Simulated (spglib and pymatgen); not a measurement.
YAl2Pd5 in I4/mmm

Space group I4/mmm (No. 139); a = b = 4.1109 Å, c = 14.8902 Å, α = β = γ = 90.00°

| atom | site | symmetry | x | y | z |
|---|---|---|---|---|---|
| Y | 2a | 4/mmm | 0.0000 | 0.0000 | 0.0000 |
| Al | 4e | 4mm | 0.0000 | 0.0000 | 0.2533 |
| Pd | 2b | 4/mmm | 0.0000 | 0.0000 | 0.5000 |
| Pd | 8g | 2mm. | 0.0000 | 0.5000 | 0.1448 |

All Pd atoms are moved by 0.15 Å along [010], the rest is kept.

Task: What space group results, and how do the sites split?

Result: Orthorhombic, point group mm2 (order 4, from 16), Pearson symbol oI16. (No energy is implied.) Sites in one of the equivalent settings:

Space group Imm2 (No. 44); a = c = 4.1109 Å, b = 14.8902 Å, α = β = γ = 90.00°

```json
[
 {"atom": "Y", "site": "2a", "symmetry": "mm2", "x": "0.0000", "y": "0.0000", "z": "0.0000"},
 {"atom": "Al", "site": "4d", "symmetry": "m..", "x": "0.0000", "y": "0.2533", "z": "0.0000"},
 {"atom": "Pd", "site": "2b", "symmetry": "mm2", "x": "0.0000", "y": "0.5000", "z": "0.0365"},
 {"atom": "Pd", "site": "4d", "symmetry": "m..", "x": "0.5000", "y": "0.1448", "z": "0.0365"},
 {"atom": "Pd", "site": "4d", "symmetry": "m..", "x": "0.0000", "y": "0.1448", "z": "0.5365"}
]
```

Coordinates from mp-1078938 of the Materials Project (computed, not measured). Worked out with spglib and pymatgen to 0.01 Å.
